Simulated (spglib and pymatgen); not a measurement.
```
CELL_PARAMETERS angstrom
      0.00000     4.53559     4.53559
      4.53559     0.00000     4.53559
      4.53559     4.53559     0.00000
ATOMIC_POSITIONS crystal
  Tl 0.25000 0.25000 0.25000
  Tl 0.75000 0.75000 0.75000
  In 0.00000 0.00000 0.00000
  Ga 0.50000 0.50000 0.50000
  F  0.28655 0.71345 0.71345
  F  0.71345 0.28655 0.28655
  F  0.71345 0.28655 0.71345
  F  0.28655 0.71345 0.28655
  F  0.71345 0.71345 0.28655
  F  0.28655 0.28655 0.71345
```

Task: Compute the reciprocal basis b1, b2, b3 (a_i·b_j = 2π δ_ij).

Result: rows in 1/Å:
```
-0.6927   0.6927   0.6927
 0.6927  -0.6927   0.6927
 0.6927   0.6927  -0.6927
```

Zone volume 1.329 Å⁻³.

Task: Reduce the Γ-centred 4×4×4 Monkhorst–Pack mesh by symmetry and time reversal: how many points are left?

Result: 8 of 64.

Structure: Materials Project mp-989555, relaxed with DFT. Worked out with spglib and pymatgen to 0.01 Å.
